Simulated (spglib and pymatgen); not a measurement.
The cell below is in an arbitrary setting: basis, origin, orientation and order of atoms are not standard.

```cif
data_Ag2Er2O16W4
_chemical_formula_sum 'Ag2 Er2 O16 W4'
_space_group_name_H-M_alt 'P 1'
_space_group_IT_number 1
_cell_length_a 12.29979
_cell_length_b 7.27900
_cell_length_c 10.84505
_cell_angle_alpha 90.000
_cell_angle_beta 63.841
_cell_angle_gamma 146.801
loop_
_space_group_symop_operation_xyz
  'x, y, z'
loop_
_atom_site_label
_atom_site_type_symbol
_atom_site_fract_x
_atom_site_fract_y
_atom_site_fract_z
_atom_site_occupancy
Ag1 Ag 0.79784 0.66114 0.59837 1
Ag2 Ag 0.07224 0.89174 0.96117 1
Er1 Er 0.43504 0.77644 0.97877 1
Er2 Er 0.43504 0.77644 0.58077 1
O1 O 0.47884 0.16114 0.25787 1
O2 O 0.34004 0.33354 0.59177 1
O3 O 0.54124 0.74304 0.72667 1
O4 O 0.77584 0.20664 0.23947 1
O5 O 0.53004 0.21934 0.49677 1
O6 O 0.32884 0.80984 0.83287 1
O7 O 0.09424 0.34624 0.58027 1
O8 O 0.89424 0.99594 0.17607 1
O9 O 0.34004 0.33354 0.06277 1
O10 O 0.97584 0.55694 0.63527 1
O11 O 0.53004 0.21934 0.96777 1
O12 O 0.89424 0.99594 0.92427 1
O13 O 0.39124 0.39174 0.30167 1
O14 O 0.77584 0.20664 0.97927 1
O15 O 0.97584 0.55694 0.38347 1
O16 O 0.09424 0.34624 0.32007 1
W1 W 0.86024 0.17354 0.06717 1
W2 W 0.00984 0.37934 0.49237 1
W3 W 0.43504 0.27644 0.44327 1
W4 W 0.43504 0.27644 0.11627 1
```

Question: Determine the space group and list the independent atoms.

Answer: Monoclinic, point group 2/m, Pearson symbol mS48; the primitive cell holds 24 atoms. Sites, in one of the equivalent choices of origin:

Space group C2/m (No. 12); a = 10.0062 Å, b = 10.8451 Å, c = 7.2790 Å, α = γ = 90.00°, β = 127.03°

```
atom  site  symmetry       x       y       z
----  ----  --------  ------  ------  ------
Er      4g         2  0.0000  0.3010  0.0000
Ag      4i         m  0.3186  0.0000  0.4781
W       4i         m  0.2874  0.5000  0.0281
W       4h         2  0.5000  0.3365  0.5000
O       4i         m  0.0219  0.0000  0.3409
O       8j         1  0.1704  0.1301  0.0894
O       4i         m  0.4469  0.0000  0.1396
O       8j         1  0.2704  0.3741  0.2397
O       8j         1  0.0475  0.2645  0.3479
```

The structure is the DFT-relaxed one (GGA, GGA+U or r2SCAN) of Materials Project entry mp-17335. Worked out with spglib and pymatgen to 0.01 Å.
